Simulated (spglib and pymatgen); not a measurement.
```cif
data_Al4Gd4O12
_chemical_formula_sum 'Gd4 Al4 O12'
_space_group_name_H-M_alt 'Pnma'
_space_group_IT_number 62
_space_group_name_Hall '-P 2ac 2n'
_cell_length_a 5.30534
_cell_length_b 7.44563
_cell_length_c 5.24265
_cell_angle_alpha 90.000
_cell_angle_beta 90.000
_cell_angle_gamma 90.000
loop_
_atom_site_label
_atom_site_type_symbol
_atom_site_symmetry_multiplicity
_atom_site_Wyckoff_symbol
_atom_site_fract_x
_atom_site_fract_y
_atom_site_fract_z
_atom_site_occupancy
Gd1 Gd 4 c 0.03978 0.75000 0.49133 1
Al1 Al 4 a 0.00000 0.00000 0.00000 1
O1 O 8 d 0.21431 0.03868 0.71500 1
O2 O 4 c 0.01475 0.25000 0.07256 1
```

Task: What layers does a cut along (001) meet, and what is the surface unit cell?

Result: Surface mesh 5.305 Å × 7.446 Å, angle 90.0°, area 39.50 Å². The stacking repeats (up to a lateral shift) every 5.243 Å. Layers (atoms within 0.1 Å grouped), per mesh:

```tsv
layer	height (Å)	atoms	formal charge	gap to next (Å)
1	0.00	O	-2	0.38
2	0.38	Gd2 Al2	+12	0.38
3	0.76	O	-2	0.75
4	1.51	O2	-4	0.37
5	1.87	O2	-4	0.75
6	2.62	O	-2	0.38
7	3.00	Gd2 Al2	+12	0.38
8	3.38	O	-2	0.75
9	4.13	O2	-4	0.37
10	4.50	O2	-4	0.75
```

With formal charges Gd +3, Al +3, O -2: the layers are charged, but a repeat unit that starts at layer 10 has no dipole, Tasker type II (non-polar for that cut).

Structure: Materials Project mp-5223, relaxed with DFT. By spglib and pymatgen, symprec 0.01 Å.
